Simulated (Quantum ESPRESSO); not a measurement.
# BP/SiC(110) interfaces, stepped through the in-plane cubic lattice constant, part 3 of 9

Aim: how the results for BP/SiC(110) interfaces change with the in-plane cubic lattice constant.

Quantum ESPRESSO 7.5; plane-wave DFT, PBE, GBRV ultrasoft pseudopotentials.

So far. Step 2 (Relaxing cell and ions, 4.34 Å):  The last row is no step: it is a fresh SCF in the final cell with a new plane-wave basis, +0 meV from the row before.

## 5. Relaxing cell and ions, 4.34 Å

System of this step: SiC, held at a = 4.34 Å in the (110) plane. The structure is orthorhombic, space group Imm2 (No. 44). Conventional cell: a = 3.069 Å, b = 3.120 Å, c = 4.340 Å, α = 90.00°, β = 90.00°, γ = 90.00°. Nearest to Si lie 4 C at 1.88 to 1.90 Å. Nearest to C lie 4 Si at 1.88 to 1.90 Å. Farther neighbours are not listed.

Input file m0.relax.in:

```
&control
  prefix = 'm0.relax'
  outdir = './out'
  pseudo_dir = './pseudo'
  nstep = 70
  forc_conv_thr = 0.0004
  calculation = 'vc-relax'
/
&system
  ibrav = 0
  nat = 4
  ntyp = 2
  ecutwfc = 48
  ecutrho = 240
  occupations = 'smearing'
  smearing = 'fd'
  degauss = 0.002
/
&electrons
  conv_thr = 1e-09
  mixing_beta = 0.4
  electron_maxstep = 120
/
&ions
/
&cell
  cell_dofree = 'z'
  press_conv_thr = 0.4
/
ATOMIC_SPECIES
  Si  28.0850  si_pbe_v1.uspp.F.UPF
  C   12.0110  c_pbe_v1.2.uspp.F.UPF
CELL_PARAMETERS angstrom
  4.34000000000000 0.00000000000000 0.00000000000000
  0.00000000000000 3.06884343034962 0.00000000000000
  0.00000000000000 0.00000000000000 3.12009311563645
ATOMIC_POSITIONS crystal
  Si  0.000000000000 0.000000000000 0.000000000000
  C   0.250000000000 0.500000000000 0.000000000000
  Si  0.500000000000 0.500000000000 0.500000000000
  C   0.750000000000 0.000000000000 0.500000000000
K_POINTS automatic
  3 4 4 0 0 0
```

Launch:

```console
$ OMP_NUM_THREADS=1 mpirun -n 4 pw.x -nk 2 -in m0.relax.in > m0.relax.out
```

Log:

```text
[banner, memory and clock lines left out]
Program PWSCF v.7.5 starts

          URL

     Found identity + ( -0.5000 -0.5000 -0.5000) symmetry
     This is a supercell, fractional translations are disabled
     Message from routine setup:
     using ibrav=0 with symmetry is DISCOURAGED, use correct ibrav instead

     bravais-lattice index     =            0
     lattice parameter (alat)  =       8.2014  a.u.
     unit-cell volume          =     280.4327 (a.u.)^3
     number of atoms/cell      =            4
     number of atomic types    =            2
     number of electrons       =        16.00
     number of Kohn-Sham states=           12
     kinetic-energy cutoff     =      48.0000  Ry
     charge density cutoff     =     240.0000  Ry
     scf convergence threshold =      1.0E-09
     mixing beta               =       0.4000
     number of iterations used =            8  plain     mixing
     energy convergence thresh.=      1.0E-04
     force convergence thresh. =      4.0E-04
     press convergence thresh. =      4.0E-01
     Exchange-correlation= SLA  PW   PBE  PBE
                           (   1   4   3   4   0   0   0)
     nstep                     =           70

     celldm(1)=   8.201411  celldm(2)=   0.000000  celldm(3)=   0.000000
     celldm(4)=   0.000000  celldm(5)=   0.000000  celldm(6)=   0.000000

     crystal axes: (cart. coord. in units of alat)
               a(1) = (   1.000000   0.000000   0.000000 )
               a(2) = (   0.000000   0.707107   0.000000 )
               a(3) = (   0.000000   0.000000   0.718915 )

     reciprocal axes: (cart. coord. in units 2 pi/alat)
               b(1) = (  1.000000  0.000000  0.000000 )
               b(2) = (  0.000000  1.414214  0.000000 )
               b(3) = (  0.000000  0.000000  1.390984 )

     PseudoPot. # 1 for Si read from file:
     ./pseudo/si_pbe_v1.uspp.F.UPF
     Pseudo is Ultrasoft + core correction, Zval =  4.0
     Generated by new atomic code, or converted to UPF format
     Using radial grid of  899 points,  6 beta functions with:
                l(1) =   0
                l(2) =   0
                l(3) =   1
                l(4) =   1
                l(5) =   2
                l(6) =   2
     Q(r) pseudized with  8 coefficients,  rinner =    0.900   0.900   0.900
                                                       0.900   0.900

     PseudoPot. # 2 for C  read from file:
     ./pseudo/c_pbe_v1.2.uspp.F.UPF
     Pseudo is Ultrasoft + core correction, Zval =  4.0
     Generated by new atomic code, or converted to UPF format
     Using radial grid of  721 points,  4 beta functions with:
                l(1) =   0
                l(2) =   0
                l(3) =   1
                l(4) =   1
     Q(r) pseudized with  8 coefficients,  rinner =    1.100   1.100   1.100

     atomic species   valence    mass     pseudopotential
     Si                4.00    28.08500     Si( 1.00)
     C                 4.00    12.01100     C ( 1.00)

      4 Sym. Ops. (no inversion) found

   Cartesian axes

     site n.     atom                  positions (alat units)
         1        Si     tau(   1) = (   0.0000000   0.0000000   0.0000000  )
         2        C      tau(   2) = (   0.2500000   0.3535534   0.0000000  )
         3        Si     tau(   3) = (   0.5000000   0.3535534   0.3594577  )
         4        C      tau(   4) = (   0.7500000   0.0000000   0.3594577  )

     number of k points=    18  Fermi-Dirac smearing, width (Ry)=  0.0020
                       cart. coord. in units 2pi/alat
        k(    1) = (   0.0000000   0.0000000   0.0000000), wk =   0.0416667
        k(    2) = (   0.0000000   0.0000000   0.3477460), wk =   0.0833333
        k(    3) = (   0.0000000   0.0000000  -0.6954921), wk =   0.0416667
        k(    4) = (   0.0000000   0.3535534   0.0000000), wk =   0.0833333
        k(    5) = (   0.0000000   0.3535534   0.3477460), wk =   0.1666667
        k(    6) = (   0.0000000   0.3535534  -0.6954921), wk =   0.0833333
        k(    7) = (   0.0000000  -0.7071068   0.0000000), wk =   0.0416667
        k(    8) = (   0.0000000  -0.7071068   0.3477460), wk =   0.0833333
        k(    9) = (   0.0000000  -0.7071068  -0.6954921), wk =   0.0416667
        k(   10) = (   0.3333333   0.0000000   0.0000000), wk =   0.0833333
        k(   11) = (   0.3333333   0.0000000   0.3477460), wk =   0.1666667
        k(   12) = (   0.3333333   0.0000000  -0.6954921), wk =   0.0833333
        k(   13) = (   0.3333333   0.3535534   0.0000000), wk =   0.1666667
        k(   14) = (   0.3333333   0.3535534   0.3477460), wk =   0.3333333
        k(   15) = (   0.3333333   0.3535534  -0.6954921), wk =   0.1666667
        k(   16) = (   0.3333333  -0.7071068   0.0000000), wk =   0.0833333
        k(   17) = (   0.3333333  -0.7071068   0.3477460), wk =   0.1666667
        k(   18) = (   0.3333333  -0.7071068  -0.6954921), wk =   0.0833333

     Dense  grid:    17593 G-vectors     FFT dimensions: (  45,  30,  30)

     Smooth grid:    12555 G-vectors     FFT dimensions: (  40,  25,  27)

     Initial potential from superposition of free atoms

     starting charge      15.9986, renormalised to      16.0000
     Starting wfcs are   16 randomized atomic wfcs

     per-process dynamical memory:    18.0 Mb

     Self-consistent Calculation

     iteration #  1     ecut=    48.00 Ry     beta= 0.40
     Davidson diagonalization with overlap
     ethr =  1.00E-02,  avg # of iterations =  3.3

     total energy              =     -42.08897845 Ry
     estimated scf accuracy    <       0.87150866 Ry

     iteration #  2     ecut=    48.00 Ry     beta= 0.40
     Davidson diagonalization with overlap
     ethr =  5.45E-03,  avg # of iterations =  2.0

     total energy              =     -42.22317986 Ry
     estimated scf accuracy    <       0.03133473 Ry

     iteration #  3     ecut=    48.00 Ry     beta= 0.40
     Davidson diagonalization with overlap
     ethr =  1.96E-04,  avg # of iterations =  4.1

     total energy              =     -42.22733118 Ry
     estimated scf accuracy    <       0.00877203 Ry

     iteration #  4     ecut=    48.00 Ry     beta= 0.40
     Davidson diagonalization with overlap
     ethr =  5.48E-05,  avg # of iterations =  1.8

     total energy              =     -42.22796999 Ry
     estimated scf accuracy    <       0.00077327 Ry

     iteration #  5     ecut=    48.00 Ry     beta= 0.40
     Davidson diagonalization with overlap
     ethr =  4.83E-06,  avg # of iterations =  3.9

     total energy              =     -42.22797407 Ry
     estimated scf accuracy    <       0.00024016 Ry

[...]
Starting wfcs are   16 randomized atomic wfcs

     per-process dynamical memory:    31.3 Mb

     Self-consistent Calculation

     iteration #  1     ecut=    48.00 Ry     beta= 0.40
     Davidson diagonalization with overlap
     c_bands:  1 eigenvalues not converged
     c_bands:  1 eigenvalues not converged
     c_bands:  1 eigenvalues not converged
     ethr =  1.00E-06,  avg # of iterations = 16.6

     total energy              =     -42.08939269 Ry
     estimated scf accuracy    <       0.88045897 Ry

     iteration #  2     ecut=    48.00 Ry     beta= 0.40
     Davidson diagonalization with overlap
     ethr =  5.50E-03,  avg # of iterations =  2.0

     total energy              =     -42.22357804 Ry
     estimated scf accuracy    <       0.03074816 Ry

     iteration #  3     ecut=    48.00 Ry     beta= 0.40
     Davidson diagonalization with overlap
     ethr =  1.92E-04,  avg # of iterations =  2.8

     total energy              =     -42.22764671 Ry
     estimated scf accuracy    <       0.00871249 Ry

     iteration #  4     ecut=    48.00 Ry     beta= 0.40
     Davidson diagonalization with overlap
     ethr =  5.45E-05,  avg # of iterations =  1.8

     total energy              =     -42.22814754 Ry
     estimated scf accuracy    <       0.00083171 Ry

     iteration #  5     ecut=    48.00 Ry     beta= 0.40
     Davidson diagonalization with overlap
     ethr =  5.20E-06,  avg # of iterations =  3.3

     total energy              =     -42.22812254 Ry
     estimated scf accuracy    <       0.00020480 Ry

     iteration #  6     ecut=    48.00 Ry     beta= 0.40
     Davidson diagonalization with overlap
     ethr =  1.28E-06,  avg # of iterations =  2.2

     total energy              =     -42.22816384 Ry
     estimated scf accuracy    <       0.00000460 Ry

     iteration #  7     ecut=    48.00 Ry     beta= 0.40
     Davidson diagonalization with overlap
     ethr =  2.87E-08,  avg # of iterations =  3.2

     total energy              =     -42.22816418 Ry
     estimated scf accuracy    <       0.00000989 Ry

     iteration #  8     ecut=    48.00 Ry     beta= 0.40
     Davidson diagonalization with overlap
     ethr =  2.87E-08,  avg # of iterations =  2.0

     total energy              =     -42.22816549 Ry
     estimated scf accuracy    <       0.00000026 Ry

     iteration #  9     ecut=    48.00 Ry     beta= 0.40
     Davidson diagonalization with overlap
     ethr =  1.60E-09,  avg # of iterations =  2.4

     total energy              =     -42.22816557 Ry
     estimated scf accuracy    <          4.6E-09 Ry

     iteration # 10     ecut=    48.00 Ry     beta= 0.40
     Davidson diagonalization with overlap
     ethr =  2.91E-11,  avg # of iterations =  3.8

     total energy              =     -42.22816557 Ry
     estimated scf accuracy    <          9.7E-09 Ry

     iteration # 11     ecut=    48.00 Ry     beta= 0.40
     Davidson diagonalization with overlap
     ethr =  2.91E-11,  avg # of iterations =  2.0

     total energy              =     -42.22816558 Ry
     estimated scf accuracy    <          2.1E-10 Ry

     iteration # 12     ecut=    48.00 Ry     beta= 0.40
     Davidson diagonalization with overlap
     ethr =  1.29E-12,  avg # of iterations =  2.7

     End of self-consistent calculation

          k = 0.0000 0.0000 0.0000 (  1559 PWs)   bands (ev):

    -5.9288  -0.8705   1.7203   6.1231   6.3470   9.3985   9.4983   9.5197
    10.7793  13.7205  15.6701  16.6334

          k = 0.0000 0.0000 0.3491 (  1565 PWs)   bands (ev):

    -5.1379  -0.9254   2.2164   3.9011   6.7440   6.9251   7.9699   9.3421
    12.6273  16.6032  16.8568  17.0097

          k = 0.0000 0.0000-0.6981 (  1576 PWs)   bands (ev):

    -2.9556  -2.9556   3.5463   3.5463   5.1434   5.1435   8.3093   8.3093
    15.0230  15.0230  18.3579  18.3579

          k = 0.0000 0.3536 0.0000 (  1575 PWs)   bands (ev):

    -5.1146  -0.8552   2.2415   3.9586   6.7287   6.8248   8.0315   9.2387
    12.4137  16.4464  16.6815  17.2951

          k = 0.0000 0.3536 0.3491 (  1573 PWs)   bands (ev):

    -4.3372  -0.6663   2.4495   4.4831   4.7810   6.1107   7.5423   7.5616
    13.5212  14.6424  15.8191  18.7223

          k = 0.0000 0.3536-0.6981 (  1556 PWs)   bands (ev):

    -2.2301  -2.2301   3.3045   3.3045   5.6523   5.6523   6.3413   6.3413
    13.1554  13.1554  15.9498  15.9498

          k = 0.0000-0.7071 0.0000 (  1568 PWs)   bands (ev):

    -2.8689  -2.8689   3.5579   3.5579   5.1893   5.1893   8.1800   8.1800
    14.8434  14.8435  18.1063  18.1063

          k = 0.0000-0.7071 0.3491 (  1566 PWs)   bands (ev):

    -2.1691  -2.1691   3.2569   3.2569   5.6737   5.6737   6.3489   6.3489
    13.0819  13.0819  15.8861  15.8862

          k = 0.0000-0.7071-0.6981 (  1572 PWs)   bands (ev):

    -0.9193  -0.9193   1.6422   1.6422   6.2989   6.2989   6.3071   6.3071
    10.8455  10.8455  13.8205  13.8205

          k = 0.3333 0.0000 0.0000 (  1594 PWs)   bands (ev):

    -5.2036  -3.1321   4.4605   6.7141   6.9264   7.7043   8.2518   8.4228
    12.0797  14.6274  14.9819  16.8079

          k = 0.3333 0.0000 0.3491 (  1577 PWs)   bands (ev):

    -4.4441  -2.5443   2.6024   4.4875   6.3890   7.4253   8.6132   8.8489
    13.7307  15.5007  17.0592  17.3878

          k = 0.3333 0.0000-0.6981 (  1566 PWs)   bands (ev):

    -2.5722  -2.5722   1.3887   1.3887   7.7940   7.7940   8.4072   8.4072
    15.3046  15.3046  16.5239  16.5239

          k = 0.3333 0.3536 0.0000 (  1581 PWs)   bands (ev):

    -4.4197  -2.5113   2.7159   4.6047   6.3701   7.2418   8.4716   8.8172
    13.5384  15.2978  17.1773  17.5101

          k = 0.3333 0.3536 0.3491 (  1569 PWs)   bands (ev):

    -3.6760  -1.9385   2.8401   4.3911   4.4567   6.0907   7.3852   8.3801
    14.4890  15.4764  17.3223  17.7693

          k = 0.3333 0.3536-0.6981 (  1572 PWs)   bands (ev):

    -1.8884  -1.8884   2.0115   2.0115   5.6052   5.6052   7.2893   7.2893
    13.7062  13.7062  17.8356  17.8356

          k = 0.3333-0.7071 0.0000 (  1574 PWs)   bands (ev):

    -2.4830  -2.4830   1.4293   1.4293   7.7722   7.7722   8.2820   8.2820
    15.0996  15.0996  16.4624  16.4624

          k = 0.3333-0.7071 0.3491 (  1572 PWs)   bands (ev):

    -1.8264  -1.8264   2.0193   2.0193   5.5722   5.5722   7.2440   7.2440
    13.6739  13.6739  17.7953  17.7953

          k = 0.3333-0.7071-0.6981 (  1544 PWs)   bands (ev):

    -0.7452  -0.7452   2.1571   2.1571   4.9609   4.9609   5.0867   5.0867
    13.5108  13.5108  16.6102  16.6103

     the Fermi energy is    10.1367 ev

!    total energy              =     -42.22816558 Ry
     estimated scf accuracy    <          5.9E-12 Ry
     smearing contrib. (-TS)   =      -0.00000000 Ry
     internal energy E=F+TS    =     -42.22816558 Ry

     The total energy is F=E-TS. E is the sum of the following terms:
     one-electron contribution =      11.18764598 Ry
     hartree contribution      =       4.68683549 Ry
     xc contribution           =     -16.24544527 Ry
     ewald contribution        =     -41.85720178 Ry

     convergence has been achieved in  12 iterations

     Forces acting on atoms (cartesian axes, Ry/au):

     atom    1 type  1   force =    -0.00002394    0.00000000    0.00000000
     atom    2 type  2   force =     0.00002336    0.00000000    0.00000000
     atom    3 type  1   force =    -0.00002383    0.00000000    0.00000000
     atom    4 type  2   force =     0.00002441    0.00000000    0.00000000

     Total force =     0.000048     Total SCF correction =     0.000000

     Computing stress (Cartesian axis) and pressure

          total   stress  (Ry/bohr**3)                   (kbar)     P=       31.25
   0.00021051   0.00000000   0.00000000           30.97        0.00        0.00
   0.00000000   0.00042662   0.00000000            0.00       62.76        0.00
   0.00000000   0.00000000   0.00000026            0.00        0.00        0.04

     XML data file, charge density, pseudopotentials, collected wavefunctions

                                        0.00s GPU  (    1230 calls)
```

Run time: 6.6 s. Hardware: 4 MPI ranks of Arm Neoverse V2, shared host; peak memory 0.26 GiB; 26 s of CPU time.

Relaxation path:

```tsv
step	energy less that of the first step (eV)	largest force (eV/Å)	volume (Å³)
1	0.0000	0.1289	41.56
2	-0.0018	0.0008	41.40
3	-0.0018	0.0006	41.40
4	-0.0018	0.0006	41.40
```

```tsv
cell as run	before	after	change
a (Å)	4.340	4.340	+0.0 %
b (Å)	3.069	3.069	-0.0 %
c (Å)	3.120	3.108	-0.4 %
volume (Å³/atom)	10.39	10.35	-0.4 %
```

Final coordinates:

```cif
data_structure
_symmetry_space_group_name_H-M 'P 1'
_symmetry_Int_Tables_number 1
_cell_length_a 4.3400
_cell_length_b 3.0688
_cell_length_c 3.1084
_cell_angle_alpha 90.000
_cell_angle_beta 90.000
_cell_angle_gamma 90.000
_cell_volume 41.40
loop_
_atom_site_label
_atom_site_type_symbol
_atom_site_fract_x
_atom_site_fract_y
_atom_site_fract_z
_atom_site_occupancy
Si1 Si 0.99939 0.00000 0.00000 1
C2 C 0.25061 0.50000 0.00000 1
Si3 Si 0.49939 0.50000 0.50000 1
C4 C 0.75062 0.00000 0.50000 1
```

 The last row is no step: it is a fresh SCF in the final cell with a new plane-wave basis, +0 meV from the row before.

This step gave:

* free energy: -574.5435 eV
* Fermi energy: 10.14 eV

(Part 3 of 9 ends here.)

[Logs are printed without paths, hosts, clocks, repeated set-up lines and the standing remarks that a program may print on its own settings, such as how far it seeks lower states.]

[Hosts, paths, dates, database ids (printed as entryN), source tags and the programs' standing remarks are cut or masked in the printed files.]

[Maps of the electrostatic potential energy from the unnamed code leave out the sawtooth potential of an applied field or a dipole correction, so their vacuum need not be flat; planar profiles and work functions include it.]
